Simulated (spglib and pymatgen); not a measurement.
An unreduced description of a crystal follows.

```
CELL_PARAMETERS angstrom
      1.22915    -2.30352    -4.76410
      4.08900     0.84692     0.64547
      1.13680    -5.30704    -0.23818
ATOMIC_POSITIONS crystal
  Al 0.10215 0.91439 0.29677
  Al 0.60215 0.91439 0.29677
  Al 0.60215 0.91439 0.79677
  Ce 0.10215 0.41439 0.79677
  Pd 0.76882 0.41439 0.46344
  Pd 0.43549 0.41439 0.13011
```

**Question.** Find the space group, the conventional cell and the occupied Wyckoff positions.

**Answer.** Hexagonal, point group 6/mmm, Pearson symbol hP6; the primitive cell holds 6 atoms. Sites, in one of the equivalent choices of origin:

Space group P6/mmm (No. 191); a = b = 5.4327 Å, c = 4.2254 Å, α = β = 90.00°, γ = 120.00°

```csv
atom,site,symmetry,x,y,z
Ce,1a,6/mmm,0.0000,0.0000,0.0000
Al,3g,mmm,0.5000,0.5000,0.5000
Pd,2c,-6m2,0.3333,0.6667,0.0000
```

Structure: Materials Project mp-4785, relaxed with DFT. By spglib and pymatgen, symprec 0.01 Å.
